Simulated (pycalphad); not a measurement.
## Effect of Al content in Ti-Al

All values are pycalphad results on the COST 507 light-alloy database (1999) (1 atm), not direct measurements. The data set is of 1999 and partly superseded. Amounts are mole fractions of atoms.

| alloy | liquidus (°C) | first solid | solidus (°C) | phases at 927 °C |
|---|---|---|---|---|
| Ti-4.13Al (wt.%) | (withheld) | bcc | (withheld) | hcp 1.00 |
| Ti-8.533Al (wt.%) | 1710 | bcc | 1709 | hcp 1.00 |
| Ti-13.24Al (wt.%) | 1715 | bcc | 1715 | ALM_D019 0.73, hcp 0.27 |
| Ti-18.27Al (wt.%) | 1703 | bcc | 1697 | ALM_D019 1.00 |
| Ti-42.57Al (wt.%) | 1442 | ALTI | 1430 | ALTI 1.00 |

Question: Some entries are withheld; supply them.

Answer: 
- Ti-4.13Al (wt.%), liquidus (°C): 1693
- Ti-4.13Al (wt.%), solidus (°C): 1689

Database names, with the compositions (at.%) that they take in these runs: ALM_D019: Ti 72-79 Al 21-28; ALTI: Al 57 Ti 43.
